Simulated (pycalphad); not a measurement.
All values are pycalphad results on the COST 507 light-alloy database (1999) (1 atm), not direct measurements. The data set is of 1999 and partly superseded. Amounts are mole fractions of atoms.

**Question.** Give the equilibrium state of Cu-47.44Al (at.%) at 1025 K.

**Answer.** ALCU_EPSILON, fraction 0.747, with 44.3 Al at.%; liquid, fraction 0.253, with 56.8 Al at.%.

**Question.** Give the equilibrium state of Cu-47.44Al (at.%) at 825 K.

**Answer.** ALCU_ETA, fraction 0.598, with 49.1 Al at.%; ALCU_ZETA, fraction 0.402, with 45.0 Al at.%.

Database names, with the compositions (at.%) that they take in these runs: ALCU_EPSILON: Cu 54-57 Al 43-46; ALCU_ETA: Cu 50 Al 49; ALCU_ZETA: Cu 55 Al 45.
